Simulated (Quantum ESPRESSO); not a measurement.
Output of a Quantum ESPRESSO run (abridged):

```
     G-vector sticks info
     --------------------
     sticks:   dense  smooth     PW     G-vecs:    dense   smooth      PW
     Sum         945     475    155                18605     6603    1205

     bravais-lattice index     =            3
     lattice parameter (alat)  =       5.7024  a.u.
     unit-cell volume          =      92.7131 (a.u.)^3
     number of atoms/cell      =            1
     number of atomic types    =            1
     number of electrons       =        13.00
     number of Kohn-Sham states=           11
     kinetic-energy cutoff     =      65.0000  Ry
     charge density cutoff     =     520.0000  Ry
     scf convergence threshold =      1.0E-09
     mixing beta               =       0.3000
     number of iterations used =            8  plain     mixing
     Exchange-correlation=  SLA  PW   PBX  PBC
                           (   1   4   3   4   0   0   0)

     crystal axes: (cart. coord. in units of alat)
               a(1) = (   0.500000   0.500000   0.500000 )
               a(2) = (  -0.500000   0.500000   0.500000 )
               a(3) = (  -0.500000  -0.500000   0.500000 )

     reciprocal axes: (cart. coord. in units 2 pi/alat)
               b(1) = (  1.000000  0.000000  1.000000 )
               b(2) = ( -1.000000  1.000000  0.000000 )
               b(3) = (  0.000000 -1.000000  1.000000 )

     ./v_pbe_v1.4.uspp.F.UPF
     Pseudo is Ultrasoft + core correction, Zval = 13.0
     Using radial grid of  853 points,  6 beta functions with:
     Q(r) pseudized with  8 coefficients,  rinner =    1.100   1.100   1.100
                                                       1.100   1.100

     atomic species   valence    mass     pseudopotential
     V                13.00    50.94150     V ( 1.00)

     48 Sym. Ops., with inversion, found

   Cartesian axes

     site n.     atom                  positions (alat units)
         1        V      tau(   1) = (   0.0000000   0.0000000   0.0000000  )

     number of k points=   120  Fermi-Dirac smearing, width (Ry)=  0.0073

     Number of k-points >= 100: set verbosity='high' to print them.

     Dense  grid:    18605 G-vectors     FFT dimensions: (  36,  36,  36)

     Smooth grid:     6603 G-vectors     FFT dimensions: (  25,  25,  25)

     Initial potential from superposition of free atoms

     starting charge      12.9988, renormalised to      13.0000

     negative rho (up, down):  4.307E-04 0.000E+00

     Self-consistent Calculation

     iteration #  1     ecut=    65.00 Ry     beta= 0.30
     Davidson diagonalization with overlap
     ethr =  1.00E-02,  avg # of iterations =  3.0

     Threshold (ethr) on eigenvalues was too large:
     Diagonalizing with lowered threshold

     Davidson diagonalization with overlap
     ethr =  5.62E-04,  avg # of iterations =  1.0

     negative rho (up, down):  4.843E-04 0.000E+00

     total energy              =    -145.06645743 Ry
     estimated scf accuracy    <       0.07647409 Ry

     iteration #  2     ecut=    65.00 Ry     beta= 0.30
     Davidson diagonalization with overlap
     ethr =  5.88E-04,  avg # of iterations =  1.9

     negative rho (up, down):  5.033E-04 0.000E+00

     total energy              =    -145.07624650 Ry
     estimated scf accuracy    <       0.00273107 Ry

     iteration #  3     ecut=    65.00 Ry     beta= 0.30
     Davidson diagonalization with overlap
     ethr =  2.10E-05,  avg # of iterations =  2.4

     negative rho (up, down):  5.208E-04 0.000E+00

     total energy              =    -145.07672981 Ry
     estimated scf accuracy    <       0.00046067 Ry

   [... 3 blocks of this kind left out ...]

     iteration #  7     ecut=    65.00 Ry     beta= 0.30
     Davidson diagonalization with overlap
     ethr =  2.99E-09,  avg # of iterations =  2.0

     negative rho (up, down):  5.232E-04 0.000E+00

     total energy              =    -145.07675213 Ry
     estimated scf accuracy    <       0.00000001 Ry

     iteration #  8     ecut=    65.00 Ry     beta= 0.30
     Davidson diagonalization with overlap
     ethr =  8.88E-11,  avg # of iterations =  1.3

     negative rho (up, down):  5.231E-04 0.000E+00

     End of self-consistent calculation

     Number of k-points >= 100: set verbosity='high' to print the bands.

     the Fermi energy is    16.2412 ev

!    total energy              =    -145.07675214 Ry
     estimated scf accuracy    <          8.7E-10 Ry
     smearing contrib. (-TS)   =      -0.00417407 Ry
     internal energy E=F+TS    =    -145.07257806 Ry

     The total energy is F=E-TS. E is the sum of the following terms:
     one-electron contribution =     -47.16176406 Ry
     hartree contribution      =      29.56937492 Ry
     xc contribution           =     -19.62537442 Ry
     ewald contribution        =    -107.85481451 Ry

     convergence has been achieved in   8 iterations

     negative rho (up, down):  5.231E-04 0.000E+00

     Forces acting on atoms (cartesian axes, Ry/au):

     atom    1 type  1   force =     0.00000000    0.00000000    0.00000000

     Total force =     0.000000     Total SCF correction =     0.000000

     negative rho (up, down):  5.231E-04 0.000E+00
          total   stress  (Ry/bohr**3)                   (kbar)     P=      -35.11
  -0.00023868  -0.00000000   0.00000000          -35.11       -0.00        0.00
  -0.00000000  -0.00023868  -0.00000000           -0.00      -35.11       -0.00
   0.00000000  -0.00000000  -0.00023868            0.00       -0.00      -35.11

   JOB DONE.
```

Question: Reconstruct the input of this run.

Answer: Other spellings and defaults could give the same log, and not every line can be read from it. The input that was run (DFT, PBE, plane waves, SSSP 1.1.2 precision (PBE) pseudopotentials):

```fortran
&control
    calculation = 'scf'
    prefix = 'pwscf'
    outdir = './out'
    pseudo_dir = './'
    tprnfor = .true.
    tstress = .true.
/
&system
    ibrav = 3
    celldm(1) = 5.70239220
    nat = 1
    ntyp = 1
    ecutwfc = 65
    ecutrho = 520
    occupations = 'smearing'
    smearing = 'fd'
    degauss = 0.0073499
/
&electrons
    conv_thr = 1.0d-9
    mixing_beta = 0.3
/
ATOMIC_SPECIES
V     50.9415  v_pbe_v1.4.uspp.F.UPF
ATOMIC_POSITIONS crystal
V     0.00000000    0.00000000    0.00000000
K_POINTS automatic
15 15 15  0 0 0
```

The starting cell has typed, rounded lattice constants, without a prior relaxation at this level. Its lattice was rescaled by a random factor within 2.5 % of one. Spin polarisation is off. With a pressure of about -4 GPa the cell is away from its equilibrium volume at this level.
